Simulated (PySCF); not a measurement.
H5Ge2 (SMILES [GeH2][GeH3]), doublet, geometry from GFN2-xTB; DF-PBE0/STO-3G run with PySCF.

The PySCF input:
```python
from pyscf import gto, scf, dft

mol = gto.M(
    atom='''
Ge    1.232585    0.096376    0.187763
Ge   -1.174167   -0.066614   -0.130677
H     1.747380    0.692602   -1.162668
H     1.749299   -1.355672   -0.074980
H    -1.894117   -0.700568    1.033989
H    -1.845209    1.275528   -0.288679
H    -1.626730   -0.864300   -1.334420
''',
    basis='sto-3g',
    charge=0,
    spin=1,
    verbose=4,
)

mf = dft.UKS(mol)
mf.xc = 'pbe0'
mf = mf.density_fit(auxbasis='def2-universal-jkfit')
mf.kernel()
```

It wrote (shortened):

```
PySCF version 2.14.0

[INPUT] verbose = 4
[INPUT] num. atoms = 7
[INPUT] num. electrons = 69
[INPUT] charge = 0
[INPUT] spin (= nelec alpha-beta = 2S) = 1
[INPUT] symmetry False subgroup None
[INPUT] Mole.unit = angstrom
[INPUT] Symbol           X                Y                Z      unit          X                Y                Z       unit  Magmom
[INPUT]  1 Ge     1.232585000000   0.096376000000   0.187763000000 AA    2.329248075247   0.182124244981   0.354820646327 Bohr   0.0
[INPUT]  2 Ge    -1.174167000000  -0.066614000000  -0.130677000000 AA   -2.218854054502  -0.125882216062  -0.246943740780 Bohr   0.0
[INPUT]  3 H      1.747380000000   0.692602000000  -1.162668000000 AA    3.302069635542   1.308828093326  -2.197124093796 Bohr   0.0
[INPUT]  4 H      1.749299000000  -1.355672000000  -0.074980000000 AA    3.305696019976  -2.561848794741  -0.141691664820 Bohr   0.0
[INPUT]  5 H     -1.894117000000  -0.700568000000   1.033989000000 AA   -3.579362377883  -1.323881651634   1.953956025813 Bohr   0.0
[INPUT]  6 H     -1.845209000000   1.275528000000  -0.288679000000 AA   -3.486939652583   2.410398584214  -0.545524247913 Bohr   0.0
[INPUT]  7 H     -1.626730000000  -0.864300000000  -1.334420000000 AA   -3.074074178614  -1.633290289462  -2.521688335142 Bohr   0.0

nuclear repulsion = 305.476890715564
number of shells = 21
number of NR pGTOs = 123
number of NR cGTOs = 41
basis = sto-3g
ecp = {}

******** <class 'pyscf.df.df_jk.DFUKS'> ********
method = DFUKS
initial guess = minao
damping factor = 0
level_shift factor = 0
DIIS = <class 'pyscf.scf.diis.CDIIS'>
diis_start_cycle = 1
diis_space = 8
diis_damp = 0
SCF conv_tol = 1e-09
SCF conv_tol_grad = None
SCF max_cycles = 50
direct_scf = False
number electrons alpha = 35  beta = 34
XC library pyscf.dft.libxc version 7.1.2
    S. Lehtola, C. Steigemann, M. J. T. Oliveira, and M. A. L. Marques,  SoftwareX 7, 1–5 (2018)
XC functionals = pbe0
    C. Adamo and V. Barone,  J. Chem. Phys. 110, 6158 (1999)
    M. Ernzerhof and G. E. Scuseria,  J. Chem. Phys. 110, 5029 (1999)
radial grids:
    Treutler-Ahlrichs [JCP 102, 346 (1995); DOI:10.1063/1.469408] (M4) radial grids

becke partition: Becke, JCP 88, 2547 (1988); DOI:10.1063/1.454033
pruning grids: <function nwchem_prune>
grids dens level: 3
symmetrized grids: False
atomic radii adjust function: <function treutler_atomic_radii_adjust>
small_rho_cutoff = 0
Set gradient conv threshold to 3.16228e-05
tot grids = 90320
******** <class 'pyscf.df.df.DF'> ********
auxbasis = def2-universal-jkfit
init E= -4103.65000289873

cycle= 1 E= -4108.49040256291  delta_E= -4.84  |g|= 0.408  |ddm|= 2.03
cycle= 2 E= -4108.47495114206  delta_E= 0.0155  |g|= 0.469  |ddm|= 1.61
cycle= 3 E= -4108.63396255642  delta_E= -0.159  |g|= 0.0696  |ddm|= 0.933
cycle= 4 E= -4108.63828919537  delta_E= -0.00433  |g|= 0.021  |ddm|= 0.179
cycle= 5 E= -4108.63877906075  delta_E= -0.00049  |g|= 0.00462  |ddm|= 0.0549
cycle= 6 E= -4108.63884067561  delta_E= -6.16e-05  |g|= 0.0016  |ddm|= 0.0218
cycle= 7 E= -4108.6388680008  delta_E= -2.73e-05  |g|= 0.000845  |ddm|= 0.0198
cycle= 8 E= -4108.63887817119  delta_E= -1.02e-05  |g|= 0.000216  |ddm|= 0.0174
cycle= 9 E= -4108.63887881282  delta_E= -6.42e-07  |g|= 8.02e-05  |ddm|= 0.00418
cycle= 10 E= -4108.6388788792  delta_E= -6.64e-08  |g|= 3.81e-05  |ddm|= 0.00119
cycle= 11 E= -4108.63887889667  delta_E= -1.75e-08  |g|= 1.93e-05  |ddm|= 0.000577
cycle= 12 E= -4108.63887890181  delta_E= -5.13e-09  |g|= 7.73e-06  |ddm|= 0.000356
cycle= 13 E= -4108.63887890249  delta_E= -6.87e-10  |g|= 2.35e-06  |ddm|= 0.000146
Extra cycle  E= -4108.6388789025  delta_E= -7.28e-12  |g|= 1.48e-06  |ddm|= 1.29e-05
converged SCF energy = -4108.6388789025  <S^2> = 0.75138569  2S+1 = 2.0013852
```
